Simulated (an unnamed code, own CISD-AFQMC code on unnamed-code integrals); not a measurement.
H4Si2, SMILES `[SiH2]=[SiH2]` (excited triplet) (charge 0, multiplicity 3). This triplet is an excited state, 1.08 eV above the relaxed singlet at the level composite: frozen-core CCSD(T) with HF/cc-pVQZ and the correlation energy extrapolated as X^-3 from cc-pVTZ and cc-pVQZ, plus CCSDT(Q) minus CCSD(T) in cc-pVDZ // B3LYP-D3(BJ)/def2-TZVP (unnamed code).

Cartesian coordinates (Å):
SMILES: [SiH2]=[SiH2]
```xyz
6

Si     1.1823    -0.2233    -0.1395
Si    -1.1132    -0.4658     0.1049
H      1.9159    -0.4203     1.1361
H      1.6476     1.0398    -0.7767
H     -1.8131     0.6107     0.8596
H     -1.8060    -0.6767    -1.1912
```
Charge 0, spin multiplicity 3.

Frozen-core energies in cc-pVDZ from the unnamed code at a geometry from B3LYP-D3(BJ)/def2-TZVP; the HF reference has <S^2> = 2.01 and the T1 diagnostic is 0.015.

```json
[
 {"level": "HF", "energy (Ha)": "-580.11206", "difference from CCSDT(Q) (mHa)": "221.06"},
 {"level": "MP2", "energy (Ha)": "-580.28248", "difference from CCSDT(Q) (mHa)": "50.64"},
 {"level": "CCSD", "energy (Ha)": "-580.32621", "difference from CCSDT(Q) (mHa)": "6.91"},
 {"level": "CCSD(T)", "energy (Ha)": "-580.33162", "difference from CCSDT(Q) (mHa)": "1.50"},
 {"level": "CCSDT", "energy (Ha)": "-580.33290", "difference from CCSDT(Q) (mHa)": "0.22"},
 {"level": "phaseless AFQMC, CISD trial (own CISD-AFQMC code on the unnamed code integrals; ±0.20 mHa)", "energy (Ha)": "-580.33295", "difference from CCSDT(Q) (mHa)": "0.17"},
 {"level": "CCSDT(Q)", "energy (Ha)": "-580.33312", "difference from CCSDT(Q) (mHa)": "0.00"}
]
```
